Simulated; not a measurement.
Input:

Input for the program:
```yaml
crystal:
  periodic: [false, false, false]
  atoms:
    - {symbol: Pb, position_ang: [0.00598624, -0.00793743, 0.79534056]}
    - {symbol: Br, position_ang: [1.21098420, -1.82920560, -0.95920018]}
    - {symbol: Br, position_ang: [-1.22500910, 1.84780187, -0.90416912]}
basis:
  gaussian:
    orbitals: def2-SVPD
total_charge: -1
magnetization: {spin_polarized: true, initial_magnetization: 1}
correlation: {method: ccsd_t, electrons: outside_noble_gas}
output: {forces: true}
```

**Question.** Predict the final energy.

**Answer.** -5336.57704 Eh (CCSD(T)/def2-SVPD). The basis has 114 functions.
